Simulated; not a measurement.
Input and output of a self-consistent single point for Bi2Te3 (R3m, 5 atoms in the cell) (unnamed code).

Computed with PBE (plane waves, PAW; the unnamed code).

```yaml
crystal:
  lattice:
    - [10.29289, -2.20095, 0.00000]
    - [10.29289, 2.20095, 0.00000]
    - [9.82226, 0.00000, 3.78299]
  atoms:
    - { symbol: Bi, position: [0.40163, 0.40163, 0.40163] }
    - { symbol: Bi, position: [0.60000, 0.60000, 0.60000] }
    - { symbol: Te, position: [0.00000, 0.00000, 0.00000] }
    - { symbol: Te, position: [0.21000, 0.21000, 0.21000] }
    - { symbol: Te, position: [0.79000, 0.79000, 0.79000] }
```

Reference input (self-consistent single point, DFT, PBE, plane waves, default PAW files): basis.ecutwfc = 420 eV; kpoints.mp_grid.grid = 3 3 3; hamiltonian.xc = pbe; hamiltonian.pseudopotentials = {kind: paw} (the program's default PAW files); scf.occupations.method = fermi_dirac; scf.occupations.width = 0.01 eV. This run's input differs from it in these lines:

Input for the unnamed code:
```diff
@@ -12,3 +12,3 @@
 basis:
-  ecutwfc: 420.0
+  ecutwfc: 630.0
 kpoints:
```

Output (repeated stretches shortened):

```
SCF iter   1: F=—  HF=-45734.089316 eV  |F-HF|=—  |Δ(HF+E_count)|=         —  Δρ=1.10e-3  dr2=4.49e-3  ethr=1.77e-3  ⟨swp⟩=9.3  Hψ=1262  notcnv=0
all-band conjugate gradients solve this SCF's bands
preconditioner: auto → Resta (q_TF=auto, 2.393 Å⁻¹)
SCF iter   2: F=—  HF=-45734.085992 eV  |F-HF|=—  |Δ(HF+E_count)|=   3.32e-3  Δρ=6.19e-4  dr2=7.54e-4  ethr=5.76e-6  ⟨swp⟩=3.2  Hψ=668  notcnv=0  defer=10
   [... lines left out ...]
SCF iter   5: F=—  HF=-45734.086222 eV  |F-HF|=—  |Δ(HF+E_count)|=   5.85e-5  Δρ=3.81e-5  dr2=5.49e-6  ethr=4.22e-8  ⟨swp⟩=3.0  Hψ=513  notcnv=0  defer=10
SCF iter   6: F=—  HF=-45734.086224 eV  |F-HF|=—  |Δ(HF+E_count)|=   1.92e-6  Δρ=1.25e-5  dr2=5.34e-7  ethr=7.03e-9  ⟨swp⟩=2.0  Hψ=324  notcnv=0  defer=10
SCF iter   7: F=—  HF=-45734.086225 eV  |F-HF|=—  |Δ(HF+E_count)|=   3.64e-7  Δρ=3.96e-6  dr2=1.48e-7  ethr=1.28e-10  ⟨swp⟩=12.7  Hψ=1400  notcnv=0
SCF iter   8: F=-45734.086225 eV  HF=-45734.086225 eV  |F-HF|=3.38e-9  |Δ(HF+E_count)|=   1.32e-8  Δρ=1.90e-6  dr2=5.69e-9  ethr=1.28e-10  ⟨swp⟩=4.5  Hψ=901  notcnv=0
SCF 1 converged in 8 iterations: F = -45734.086225 eV  dr2 = 5.69e-9
Free energy (F): -45734.086225 eV
Internal energy: -45734.086225 eV  (E = F + TS)
E sigma→0 (E₀):  -45734.086225 eV
Fermi energy:    9.266310 eV
--- Forces (eV/Å), atoms counted from 1 ---
  atom   1  Bi    -0.29917136    -0.00000000    -0.03721924
  atom   2  Bi     0.09752779     0.00000000     0.01213321
  atom   3  Te     0.03853844    -0.00000000     0.00479448
  atom   4  Te     0.11142331     0.00000000     0.01386192
  atom   5  Te     0.05168012    -0.00000000     0.00642941
--- Stress (GPa, compression-positive) ---
        0.924718      -0.000000      -0.135459
       -0.000000       2.013552       0.000000
       -0.135459       0.000000       1.996700
  P = ⅓ Tr σ = 1.6450 GPa (16.450 kbar)
  The stress holds the Pulay correction. Without it, at fixed plane waves, as pw.x and ABINIT print it: P = 1.6438 GPa
```

The run converged in 8 iterations. Against the reference run the free energy drops by 1.2 meV/atom, the pressure hardly changes (1.65 to 1.64 GPa), the largest force hardly changes (0.302 to 0.301 eV/Å) and the gap on the mesh stays at 0.309 eV.

The starting cell has typed, rounded lattice constants, without a prior relaxation at this level. Its lattice was rescaled by up to half a per cent. One atom was moved a little off its site on purpose. Spin-orbit coupling is off. The unnamed code's pressure includes its estimate of the finite-basis (Pulay) stress.
